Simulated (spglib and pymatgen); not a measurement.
# VPO₅ in C2/m

Space group C2/m (No. 12); a = 8.771 Å, b = 6.198 Å, c = 6.205 Å, α = 90.00°, β = 105.16°, γ = 90.00°

| atom | site | symmetry | x | y | z |
|---|---|---|---|---|---|
| V | 4i | m | 0.1844 | 0.0000 | 0.2207 |
| P | 4i | m | 0.2458 | 0.0000 | 0.7517 |
| O | 4i | m | 0.3701 | 0.0000 | 0.2751 |
| O | 4i | m | 0.3762 | 0.5000 | 0.1081 |
| O | 8j | 1 | 0.1479 | 0.3009 | 0.1969 |
| O | 4i | m | 0.1528 | 0.0000 | 0.5054 |

**Question.** Expand the sites to the full conventional cell.

**Answer.** 28 atoms, in fractional coordinates:

```csv
atom,x,y,z
V,0.1844,0.0000,0.2207
V,0.3156,0.5000,0.7793
V,0.6844,0.5000,0.2207
V,0.8156,0.0000,0.7793
P,0.2458,0.0000,0.7517
P,0.2542,0.5000,0.2483
P,0.7458,0.5000,0.7517
P,0.7542,0.0000,0.2483
O,0.1299,0.5000,0.7249
O,0.3701,0.0000,0.2751
O,0.6299,0.0000,0.7249
O,0.8701,0.5000,0.2751
O,0.1238,0.0000,0.8919
O,0.3762,0.5000,0.1081
O,0.6238,0.5000,0.8919
O,0.8762,0.0000,0.1081
O,0.1479,0.3009,0.1969
O,0.1479,0.6991,0.1969
O,0.3521,0.1991,0.8031
O,0.3521,0.8009,0.8031
O,0.6479,0.1991,0.1969
O,0.6479,0.8009,0.1969
O,0.8521,0.3009,0.8031
O,0.8521,0.6991,0.8031
O,0.1528,0.0000,0.5054
O,0.3472,0.5000,0.4946
O,0.6528,0.5000,0.5054
O,0.8472,0.0000,0.4946
```

Coordinates from mp-1104567 of the Materials Project (computed, not measured). By spglib and pymatgen, symprec 0.01 Å.
